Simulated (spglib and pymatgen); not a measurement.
Space group I4₁32 (No. 214); a = b = c = 12.810 Å, α = β = γ = 90.00°

```csv
atom,site,symmetry,x,y,z
Ca,24g,..2,0.1165,0.3665,0.1250
Sb,8a,.32,0.1250,0.1250,0.1250
I,24h,..2,0.1234,0.1266,0.6250
```

**Question.** Treat the ions as point charges Ca +2, Sb -3, I -1: what are the Madelung potentials and the lattice sum per formula unit?

**Answer.** Ewald energy -90.88 eV per Ca3SbI3 (-8769 kJ/mol). Potentials: Ca (24g) -14.80 V, Sb (8a) 22.96 V, I (24h) 8.02 V (zero of potential: the cell average). This is the point-charge term alone, without repulsion, polarisation or covalency.

The structure is the DFT-relaxed one (GGA, GGA+U or r2SCAN) of Materials Project entry mp-1214080. (spglib and pymatgen; tolerance 0.01 Å.)
